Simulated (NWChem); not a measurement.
Isomers of C$_{4}$H$_{7}$N, each optimised at PBE0/def2-SVP with NWChem, gas phase unless a solvent is named. Flexible species stand in one conformer each, which need not be the lowest.  Relative energies count from the lowest isomer at each level and are electronic, without zero-point energy, on those geometries.

A: C=C=CNC
B: C=C=CCN
C: C#CCCN
D: C#C[C@@H](C)N

Question: Which isomer is lowest, and do the levels agree? Levels: PBE0/def2-SVP; PBE/def2-TZVP; B3LYP/def2-TZVP; TPSSh/def2-TZVP; LDA (Slater exchange, VWN5)/def2-TZVP; M06-2X/def2-TZVP.

Answer: All put B lowest.
| quantity | A | B | C | D |
|---|---|---|---|---|
| relative energy, PBE0/def2-SVP (kcal/mol) | 1.7 | 0.0 | 5.0 | 6.5 |
| relative energy, PBE/def2-TZVP (kcal/mol) | 2.6 | 0.0 | 5.8 | 7.0 |
| relative energy, B3LYP/def2-TZVP (kcal/mol) | 2.9 | 0.0 | 4.3 | 5.4 |
| relative energy, TPSSh/def2-TZVP (kcal/mol) | 2.2 | 0.0 | 4.9 | 6.2 |
| relative energy, LDA (Slater exchange, VWN5)/def2-TZVP (kcal/mol) | 1.6 | 0.0 | 6.1 | 7.4 |
| relative energy, M06-2X/def2-TZVP (kcal/mol) | 3.9 | 0.0 | 1.7 | 3.0 |
